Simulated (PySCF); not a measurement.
Gas-phase reaction: 2 B(CH3)3 + 6 CH2 ⇌ 2 B + 3 C4H10 (n-butane)

Energies from PySCF, thermal terms from the rigid-rotor harmonic-oscillator model, ideal gas at 1 bar. S°(298 K) at PBE0/def2-TZVP differs from the NASA 1993 table for C4H10 (n-butane) (-9 J/mol/K); whether the harmonic model or the table's entry is off was not settled. † marks an energy on the PBE0/def2-TZVP geometry and frequencies; other levels use their own. Open shells (unrestricted): CH2 (multiplicity 3), B (multiplicity 2, electronic degeneracy 6); the rest are closed-shell singlets. Spin-orbit splitting is ignored; it lowers the true energy and changes the entropy of B. Methyl groups turn as free rotors in B(CH3)3. The harmonic model lacks anharmonicity and excited electronic states, which grow with temperature; levels with a mode under 35 cm⁻¹ are left out. Internal rotation in C4H10 (n-butane) is treated as a harmonic vibration of one conformer, which makes the entropy rough.

ΔH° and ΔS° at 298 K: M06-2X/def2-TZVP† -1272 kJ, -599 J/K; PBE/def2-SVP -1343 kJ, -602 J/K; PBE/def2-TZVP† -1298 kJ, -599 J/K; PBE0/def2-SVP† -1292 kJ, -599 J/K.

With the heat capacities included, give log10 K (1 bar) at 500, 800, 1600, 1800, 2500 K from M06-2X/def2-TZVP†, PBE/def2-SVP, PBE/def2-TZVP†, PBE0/def2-SVP†.


```tsv
T (K)	M06-2X/def2-TZVP†	PBE/def2-SVP	PBE/def2-TZVP†	PBE0/def2-SVP†
500	101.3	108.5	103.9	103.4
800	51.0	55.5	52.6	52.3
1600	9.6	11.9	10.4	10.3
1800	5.2	7.2	5.9	5.8
2500	-4.5	-3.0	-3.9	-4.1
```
